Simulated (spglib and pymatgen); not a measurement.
```yaml
crystal:
  lattice:
    - [7.78803, 4.49642, 3.59542]
    - [-7.78803, 4.49642, 3.59542]
    - [0.00000, -8.99284, 3.59542]
  atoms:
    - { symbol: Y, position: [0.02120, 0.29079, 0.09142] }
    - { symbol: Y, position: [0.97880, 0.70921, 0.90858] }
    - { symbol: Y, position: [0.09142, 0.02120, 0.29079] }
    - { symbol: Y, position: [0.90858, 0.97880, 0.70921] }
    - { symbol: Y, position: [0.29079, 0.09142, 0.02120] }
    - { symbol: Y, position: [0.70921, 0.90858, 0.97880] }
    - { symbol: Y, position: [0.50000, 0.50000, 0.50000] }
    - { symbol: Fe, position: [0.00000, 0.00000, 0.00000] }
    - { symbol: I, position: [0.77112, 0.92593, 0.32234] }
    - { symbol: I, position: [0.22888, 0.07407, 0.67766] }
    - { symbol: I, position: [0.32234, 0.77112, 0.92593] }
    - { symbol: I, position: [0.67766, 0.22888, 0.07407] }
    - { symbol: I, position: [0.92593, 0.32234, 0.77112] }
    - { symbol: I, position: [0.07407, 0.67766, 0.22888] }
    - { symbol: I, position: [0.84109, 0.61337, 0.53520] }
    - { symbol: I, position: [0.15891, 0.38663, 0.46480] }
    - { symbol: I, position: [0.53520, 0.84109, 0.61337] }
    - { symbol: I, position: [0.46480, 0.15891, 0.38663] }
    - { symbol: I, position: [0.61337, 0.53520, 0.84109] }
    - { symbol: I, position: [0.38663, 0.46480, 0.15891] }
```

Question: Compute the reciprocal basis b1, b2, b3 (a_i·b_j = 2π δ_ij).

Answer: rows in 1/Å:
```
 0.4034   0.2329   0.5825
-0.4034   0.2329   0.5825
 0.0000  -0.4658   0.5825
```

Zone volume 0.3284 Å⁻³.

Question: How many irreducible k-points remain of a Γ-centred 4×4×4 mesh, with time reversal?

Answer: 14 of 64.

Structure: Materials Project mp-567678, relaxed with DFT. (spglib and pymatgen; tolerance 0.01 Å.)
